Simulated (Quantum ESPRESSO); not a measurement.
Field gradients of Li$_{2}$GePbS$_{4}$ from PBE PAW (JTH datasets; density from pw.x of a modified build of Quantum ESPRESSO, gradients reconstructed from it by a script), 20 Ha, k-mesh 5×5×5 through Γ:

```
CELL_PARAMETERS angstrom
     -3.28525     3.28525     3.95430
      3.28525    -3.28525     3.95430
      3.28525     3.28525    -3.95430
ATOMIC_POSITIONS crystal
  Li 0.75000 0.25000 0.50000
  Li 0.25000 0.75000 0.50000
  Ge 0.50000 0.50000 0.00000
  Pb 0.00000 0.00000 0.00000
  S  0.46580 0.85982 0.00000
  S  0.14018 0.14018 0.60598
  S  0.85982 0.46580 0.00000
  S  0.53420 0.53420 0.39402
```
Geometry: a computed entry of the Materials Project; it was not checked against measured cells. It is Li2GePbS4 in I-42m; whether this form has been observed was not checked. Stability against distortions was not tested.

Vzz is the sum of three terms, each taken along its main axis: the smooth valence density, the ions (nucleus and frozen core) with the augmentation charges of all other spheres, and the all-electron minus smooth density in the atom's own sphere. The split hangs on the datasets.  Cores are frozen. Against all-electron runs on small test molecules, this scheme's |Vzz| missed by +6 % on Li, −3 % on S. Pb had no test against all-electron runs. Spin–orbit coupling is left out, a limit on Pb.

```json
[
 {"site": "Li (atoms 1, 2)", "smooth valence density": "0.194", "ions and other spheres": "-0.174", "own sphere": "?", "Vzz (a.u.)": "?"},
 {"site": "Pb (atom 4)", "smooth valence density": "-0.056", "ions and other spheres": "0.056", "own sphere": "?", "Vzz (a.u.)": "?"},
 {"site": "S (atoms 5, 6, 7, 8)", "smooth valence density": "-0.056", "ions and other spheres": "0.160", "own sphere": "?", "Vzz (a.u.)": "?"}
]
```

Some entries are withheld; supply them.


- Li (atoms 1, 2), own sphere: 0.003
- Li (atoms 1, 2), Vzz (a.u.): 0.023
- Pb (atom 4), own sphere: 0.087
- Pb (atom 4), Vzz (a.u.): 0.087
- S (atoms 5, 6, 7, 8), own sphere: 1.228
- S (atoms 5, 6, 7, 8), Vzz (a.u.): 1.332
